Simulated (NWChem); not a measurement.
Species: C$_{3}$H$_{7}$B; SMILES B(C=C)C

```xyz
11

B     -0.7310     0.6364    -0.0566
H     -1.8345     1.1106    -0.1213
C      0.4787     1.6390    -0.0235
H      1.4806     1.2000     0.0347
H      0.3582     2.3273     0.8269
H      0.4409     2.2862    -0.9129
C     -0.6104    -0.9122    -0.0116
C      0.5611    -1.5704     0.0587
H     -1.5161    -1.5220    -0.0381
H      0.6272    -2.6575     0.0890
H      1.5123    -1.0424     0.0888
```
Atoms are numbered in this order, from 1.

Program: NWChem. Pople sets run with spherical d functions. Coordinates come from a B3LYP/6-31G* (spherical d) optimisation. Vzz is the largest principal value of the second derivative of the potential at the nucleus (NWChem prints the opposite sign); η is the asymmetry. Non-relativistic.

### Question
Order these runs by computing time, cheapest first, and give rough ratios: CAM-B3LYP/def2-TZVP; B3LYP/cc-pVTZ; B3LYP/def2-SVP.

### Answer
B3LYP/def2-SVP (1), B3LYP/cc-pVTZ (6), CAM-B3LYP/def2-TZVP (30). Ratios are rough, from one shared machine; the cheapest took very roughly 12 core-seconds. What differs between the cheapest and the dearest: Vzz B1 (a.u.) 0.519 → 0.593; η B1 0.06 → 0.04.
